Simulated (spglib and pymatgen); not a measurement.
**ErGe₂Ir structure problem**

An unreduced description of a crystal follows.

```xyz
16
Lattice="-6.3465 4.4015 8.0042 -4.2310 0.0000 0.0000 0.0000 -8.8031 0.0000" Properties=species:S:1:pos:R:3 pbc="T T T"
Er    -2.1970    -7.4053     1.8303
Er    -6.4280    -5.2873     5.1215
Er    -2.1970    -3.1692     1.8303
Er    -8.5435    -0.8857     6.5434
Ge    -4.3125    -5.2873     3.0513
Ge    -6.4280    -2.2331     5.0541
Ge    -4.3125    -0.8857     0.5969
Ge    -4.3125    -0.8857     3.0638
Ge    -8.5435     2.1684     6.6108
Ge    -6.4280     0.4617     5.0541
Ge    -4.3125    -5.2873     0.6094
Ge    -8.5435    -3.9399     6.6108
Ir    -4.3125     1.3093     4.1503
Ir    -4.3125    -3.0808     4.1503
Ir    -6.4280    -3.0922     7.5146
Ir    -6.4280     1.3208     7.5146
```

Q: What is the symmetry of this crystal? Give space group, standard cell and sites.

A: Orthorhombic, point group mmm, Pearson symbol oI32; the primitive cell holds 16 atoms. Sites, in one of the equivalent choices of origin:

Space group Immm (No. 71); a = 4.2310 Å, b = 8.8031 Å, c = 16.0084 Å, α = 90.00°, β = 90.00°, γ = 90.00°

| atom | site | symmetry | x | y | z |
|---|---|---|---|---|---|
| Er | 4i | mm2 | 0.0000 | 0.0000 | 0.2056 |
| Er | 4g | m2m | 0.0000 | 0.2406 | 0.0000 |
| Ge | 8l | m.. | 0.0000 | 0.3469 | 0.2014 |
| Ge | 4j | mm2 | 0.5000 | 0.0000 | 0.0763 |
| Ge | 4i | mm2 | 0.0000 | 0.0000 | 0.4230 |
| Ir | 8l | m.. | 0.0000 | 0.2493 | 0.3551 |

The structure is the DFT-relaxed one (GGA, GGA+U or r2SCAN) of Materials Project entry mp-18606. Worked out with spglib and pymatgen to 0.01 Å.
